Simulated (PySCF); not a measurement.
Gas-phase reaction: SnH4 + Cl2 = SnH3Cl + HCl

Computed with PySCF and rigid-rotor harmonic-oscillator thermochemistry at 1 bar. † marks an energy on the PBE0/def2-TZVP geometry and frequencies. CCSD(T) freezes the core. All species are closed-shell singlets. Sn: scalar-relativistic def2 core potential, no spin-orbit coupling. SnH3Cl: computed as isolated molecules; such fragments, hydroxides, amides, oligomers or adducts are transient or little studied in the gas. CCSD(T) isn't extrapolated to the basis-set limit; its ΔH°(298 K) is -270.0 kJ in def2-SVP and -260.3 kJ in def2-TZVPP. The harmonic model lacks anharmonicity and excited electronic states, which grow with temperature; levels with a mode under 35 cm⁻¹ are left out.

ΔH° and ΔS° at 298 K: CCSD(T)/def2-SVP† -270 kJ, 12 J/K; CCSD(T)/def2-TZVPP† -260 kJ, 12 J/K; HF/def2-TZVP† -278 kJ, 12 J/K; M06-2X/def2-TZVP† -267 kJ, 12 J/K.

### Question
With the heat capacities included, give log10 K (1 bar) at 500, 1400, 1600, 1800, 2500 K from CCSD(T)/def2-SVP†, CCSD(T)/def2-TZVPP†, HF/def2-TZVP†, M06-2X/def2-TZVP†.

### Answer
```json
[
 {"T (K)": "500", "CCSD(T)/def2-SVP†": "28.8", "CCSD(T)/def2-TZVPP†": "27.8", "HF/def2-TZVP†": "29.7", "M06-2X/def2-TZVP†": "28.6"},
 {"T (K)": "1400", "CCSD(T)/def2-SVP†": "10.8", "CCSD(T)/def2-TZVPP†": "10.4", "HF/def2-TZVP†": "11.1", "M06-2X/def2-TZVP†": "10.7"},
 {"T (K)": "1600", "CCSD(T)/def2-SVP†": "9.5", "CCSD(T)/def2-TZVPP†": "9.2", "HF/def2-TZVP†": "9.8", "M06-2X/def2-TZVP†": "9.4"},
 {"T (K)": "1800", "CCSD(T)/def2-SVP†": "8.5", "CCSD(T)/def2-TZVPP†": "8.2", "HF/def2-TZVP†": "8.8", "M06-2X/def2-TZVP†": "8.5"},
 {"T (K)": "2500", "CCSD(T)/def2-SVP†": "6.3", "CCSD(T)/def2-TZVPP†": "6.1", "HF/def2-TZVP†": "6.5", "M06-2X/def2-TZVP†": "6.3"}
]
```
